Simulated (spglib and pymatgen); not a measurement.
```cif
data_O20Sm8Ti4
_chemical_formula_sum 'Sm8 Ti4 O20'
_space_group_name_H-M_alt 'Pnma'
_space_group_IT_number 62
_space_group_name_Hall '-P 2ac 2n'
_cell_length_a 10.59856
_cell_length_b 3.78285
_cell_length_c 11.40110
_cell_angle_alpha 90.000
_cell_angle_beta 90.000
_cell_angle_gamma 90.000
loop_
_atom_site_label
_atom_site_type_symbol
_atom_site_symmetry_multiplicity
_atom_site_Wyckoff_symbol
_atom_site_fract_x
_atom_site_fract_y
_atom_site_fract_z
_atom_site_occupancy
Sm1 Sm 4 c 0.10920 0.25000 0.72170 1
Sm2 Sm 4 c 0.13710 0.25000 0.05660 1
Ti1 Ti 4 c 0.17950 0.25000 0.37820 1
O1 O 4 c 0.00760 0.75000 0.10420 1
O2 O 4 c 0.01590 0.25000 0.34280 1
O3 O 4 c 0.22340 0.25000 0.53930 1
O4 O 4 c 0.23560 0.75000 0.38110 1
O5 O 4 c 0.26290 0.25000 0.23010 1
```

Q: How many optical modes are there at Γ, of which symmetry, and which show in IR and Raman spectra?

A: Point group mmm, 32 atoms in the primitive cell, 96 modes. Γ = 16Ag + 8B1g + 16B2g + 8B3g + 8Au + 16B1u + 8B2u + 16B3u. Acoustic: B1u + B2u + B3u. IR active: 15B1u + 7B2u + 15B3u. Raman active: 16Ag + 8B1g + 16B2g + 8B3g. Silent: 8Au. (Labels as in phonopy's character tables, standard setting.)

Coordinates from mp-770806 of the Materials Project (computed, not measured). (spglib and pymatgen; tolerance 0.01 Å.)
